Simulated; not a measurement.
Z-matrix (Å, degrees):
```
N
C 1 1.2602
O 2 1.3458 1 122.86
H 3 0.9715 2 106.19 1 -0.55
H 2 1.0953 1 126.26 3 179.97
C 1 1.4613 2 117.37 5 1.06
H 6 1.0938 1 107.68 2 -119.47
H 6 1.1001 7 107.70 1 -120.37
N 6 1.4469 7 107.93 8 -116.60
H 9 1.0151 6 109.62 7 -178.71
H 9 1.0154 10 106.35 6 -118.12
```
Charge 0, multiplicity 1.

The numbers are results of frozen-core CCSD(T)/cc-pVTZ // r2SCAN-D4/def2-TZVP, not measurements.

```yaml
HF energy: -263.07225 Ha
MP2 correlation energy: -0.98806 Ha
```

Estimate the CCSD correlation energy, the (T) correction, the total energy and the T1 diagnostic.


| Item | Value |
|---|---|
| CCSD correlation energy | -1.01263 Ha |
| (T) correction | -0.04302 Ha |
| CCSD(T) total energy | -264.12789 Ha |
| T1 diagnostic | 0.012 |
